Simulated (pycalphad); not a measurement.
# Phase fractions of Al-53.4Cu (at.%)

All values are pycalphad results on the COST 507 light-alloy database (1999) (1 atm), not direct measurements. The data set is of 1999 and partly superseded. Amounts are mole fractions of atoms.

```
T (K)  LIQUID  BCC_A2  ALCU_EPSILON  ALCU_ETA  ALCU_ZETA
-----  ------  ------  ------------  --------  ---------
1170    1.000       -             -         -          -
1090    0.411       -         0.589         -          -
1010    0.158       -         0.842         -          -
930     0.059       -         0.941         -          -
850         -       -             -     0.408      0.592
770         -       -             -     0.366      0.634
690         -       -             -     0.342      0.658
610         -       -             -     0.329      0.671
530         -       -             -     0.323      0.677
```

Database names, with the compositions (at.%) that they take in these runs: ALCU_EPSILON: Cu 54-57 Al 43-46; ALCU_ETA: Cu 50 Al 49; ALCU_ZETA: Cu 55 Al 45. BCC_A2 is bcc.
